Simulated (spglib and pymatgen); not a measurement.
Rb$_{4}$CdCl$_{6}$: one structure

A powder of Rb$_{4}$CdCl$_{6}$ is trigonal.

Simulated powder pattern, Cu Kα, λ = 1.54184 Å (kinematic, ideal powder, no thermal factors, no anomalous dispersion; the 18 strongest lines at most, above 1 %, up to 2θ = 90°):

```
2θ (°)  I/Imax (%)
------  ----------
13.99           39
14.17           38
22.23           50
24.67          100
28.19           51
30.31           51
31.68           80
31.93           22
33.45           92
34.47           22
38.09           15
43.17           54
43.43           17
48.05           15
50.59           22
60.31           16
64.85           31
78.99           17
```

### Question
Index the lines and give the lattice centring and cell parameters.

### Answer
Centring R, a = b = 12.501 Å, c = 15.613 Å, α = β = 90.00°, γ = 120.00°. Lines: 13.99° (0 1 -1 2), 14.17° (1 1 -2 0), 22.23° (1 1 -2 3), 24.67° (3 0 -3 0), 28.19° (0 2 -2 4), 30.31° (1 3 -4 1), 31.68° (2 1 -3 4), 31.93° (3 1 -4 2), 33.45° (2 2 -4 3), 34.47° (0006), 38.09° (4 1 -5 0), 43.17° (3 2 -5 4), 43.43° (3 3 -6 0), 48.05° (0 5 -5 4), 50.59° (6 0 -6 0), 60.31° (2 3 -5 8), 64.85° (3 5 -8 4)+(7 0 -7 4), 78.99° (5 3 -8 8)+(0 7 -7 8). The structure behind the pattern has space group R-3c, hexagonal axes (No. 167); the lines alone need not fix it.

The structure is the DFT-relaxed one (GGA, GGA+U or r2SCAN) of Materials Project entry mp-22930. By spglib and pymatgen, symprec 0.01 Å.
